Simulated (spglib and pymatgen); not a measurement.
## MnAuO2 in R-3m

```cif
data_Au3Mn3O6
_chemical_formula_sum 'Mn3 Au3 O6'
_space_group_name_H-M_alt 'R-3m :H'
_space_group_IT_number 166
_space_group_name_Hall '-R 3 2"'
_cell_length_a 3.16208
_cell_length_b 3.16208
_cell_length_c 18.46305
_cell_angle_alpha 90.000
_cell_angle_beta 90.000
_cell_angle_gamma 120.000
loop_
_atom_site_label
_atom_site_type_symbol
_atom_site_symmetry_multiplicity
_atom_site_Wyckoff_symbol
_atom_site_fract_x
_atom_site_fract_y
_atom_site_fract_z
_atom_site_occupancy
Mn1 Mn 3 b 0.00000 0.00000 0.50000 1
Au1 Au 3 a 0.00000 0.00000 0.00000 1
O1 O 6 c 0.00000 0.00000 0.11186 1
```

Problem. How many optical modes are there at Γ, of which symmetry, and which show in IR and Raman spectra?

Solution. Point group -3m, 4 atoms in the primitive cell, 12 modes. Γ = A1g + Eg + 3A2u + 3Eu. Acoustic: A2u + Eu. IR active: 2A2u + 2Eu. Raman active: A1g + Eg. Silent: none. (Labels as in phonopy's character tables, standard setting.)

Coordinates from mp-997163 of the Materials Project (computed, not measured). Worked out with spglib and pymatgen to 0.01 Å.
